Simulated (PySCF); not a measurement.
AlH2, SMILES [AlH2], multiplicity 2.

The structure is a stationary point at ωB97X-D3(BJ)/def2-TZVPD. The multiplicity is an assumed one; other spin states were not compared. The isomer is the one that the SMILES or the coordinates give; other isomers of the formula were not compared.

These are M06-2X/def2-TZVPD run with PySCF values and carry that method's errors.

Computed frontier levels, dipole moment and polarisability:
```json
{
  "α spin, highest occupied and lowest empty level": "-6.33 and -1.30 eV",
  "β spin, highest occupied and lowest empty level": "-9.40 and -2.64 eV",
  "dipole_moment": "0.64 D",
  "quadrupole, principal values (traceless, Buckingham form, about the centre of nuclear charge)": "-3.59, -1.73, 5.31 D·Å",
  "mean_static_polarisability": "41.5 bohr³ (6.15 Å³)",
  "polarisability_principal_values": "39.2, 41.6, 43.7 bohr³",
  "⟨S²⟩": "0.752 (pure state 0.75)"
}
```
